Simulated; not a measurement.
Input:

Input for the program:
```yaml
crystal:
  periodic: [false, false, false]
  atoms:
    - {symbol: Mo, position_ang: [-0.03082647, -0.00983208, -0.34889935]}
    - {symbol: O, position_ang: [0.04880822, 0.04963126, 1.57880544]}
    - {symbol: H, position_ang: [0.90424578, 0.01589724, 2.02332898]}
basis:
  gaussian:
    orbitals: def2-TZVPD
hamiltonian:
  xc: {name: wB97M-V}
total_charge: -1
magnetization: {spin_polarized: true, initial_magnetization: 4}
```

Task: Predict the final energy.

Result: -143.91461 Eh (wB97M-V/def2-TZVPD). The basis has 89 functions.

This state (charge -1, quintet) is run at the relaxed geometry of the species with charge 0 and multiplicity 6.

The determinant is spin-contaminated: <S^2> is 6.11 against 6.00 for a pure state.
